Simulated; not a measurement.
Habitual settings against a tight run: NbAs (I4_1md, 4 atoms in the cell)

Self-consistent single point.

```
CELL_PARAMETERS angstrom
     -1.76638     1.76638     6.01782
      1.76638    -1.76638     6.01782
      1.76638     1.76638    -6.01782
ATOMIC_POSITIONS crystal
  Nb 0.74972 0.74972 0.00000
  Nb 0.49972 0.99972 0.50000
  As 0.16728 0.16728 0.00000
  As 0.91728 0.41728 0.50000
```

Level of theory: r2SCAN, PAW files made with PBE (plane waves).

Base settings: basis.ecutwfc = 36.7 Ry; kpoints.mp_grid.grid = 9 9 9; kpoints.mp_grid.shift = 0.5 0.5 0.5; hamiltonian.xc = r2scan; hamiltonian.pseudopotentials = {kind: paw} (the program's default PAW files); scf.occupations.method = cold; scf.occupations.width = 0.01 Ry.

Tight run (finer mesh or higher cutoff; not a proven limit): basis.ecutwfc: 36.7 Ry → 51.4 Ry; kpoints.mp_grid.grid: 9 9 9 → 13 13 13; scf.convergence.dr2_threshold: default (1e-07 eV) → 1e-09 eV. It gave Fermi level (on the code's own zero) 14.59 eV; pressure -9.85 GPa; largest force (vector length) 0.009 eV/Å.

Quick runs, as changes from the base:
- A: the base itself
- B: basis.ecutwfc: 36.7 Ry → 22 Ry; kpoints.mp_grid.grid: 9 9 9 → 1 1 1
- C: basis.ecutwfc: 36.7 Ry → 29.4 Ry; kpoints.mp_grid.grid: 9 9 9 → 2 2 2; scf.occupations.method: cold → methfessel_paxton; scf.occupations.width: 0.01 Ry → 0.02 Ry
- D: basis.ecutwfc: 36.7 Ry → 25.7 Ry; kpoints.mp_grid.grid: 9 9 9 → 8 8 8; scf.occupations.method: cold → gaussian; scf.occupations.width: 0.01 Ry → 0.0147 Ry
- E: basis.ecutwfc: 36.7 Ry → 22 Ry; kpoints.mp_grid.grid: 9 9 9 → 3 3 3; scf.occupations.method: cold → gaussian; scf.occupations.width: 0.01 Ry → 0.0147 Ry
- F: basis.ecutwfc: 36.7 Ry → 25.7 Ry; kpoints.mp_grid.grid: 9 9 9 → 4 4 4; scf.occupations.method: cold → methfessel_paxton; scf.occupations.width: 0.01 Ry → 0.0367 Ry

Energies are extrapolated to zero smearing width, which holds to low order in the width alone.

The count of work is k-points × plane waves × bands × iterations; it is no time. 

Pressures in the table are the program's without its Pulay estimate, at a fixed set of plane waves; the tight run's value above holds the estimate.

The starting cell comes from a database of computed structures (which also holds hypothetical and non-ambient phases and stackings), without a prior relaxation at this level. Its lattice was rescaled by a random factor within 2.5 % of one. Spin polarisation is off. In the base run, with a pressure of about -10 GPa the cell is away from its equilibrium volume at this level. The cutoff lies below the one recommended for these files.

```
run  energy less tight (meV/atom)  pressure less tight (GPa)  largest miss in a force vector (eV/Å)  count of work / tight
---  ----------------------------  -------------------------  -------------------------------------  ---------------------
A                             3.5                      -0.01                                  0.001                   0.21
B                          1316.9                       1.09                                  1.979                 0.0013
C                           204.8                       2.13                                  0.331                 0.0067
D                            11.7                      -0.33                                  0.001                  0.090
E                           114.2                      -3.56                                  0.030                 0.0067
F                            37.9                      -0.09                                  0.010                  0.019
```

Among the runs at the tight run's level, the energy misses run from 3.5 to 1316.9 meV/atom.

Keys are those of the program.
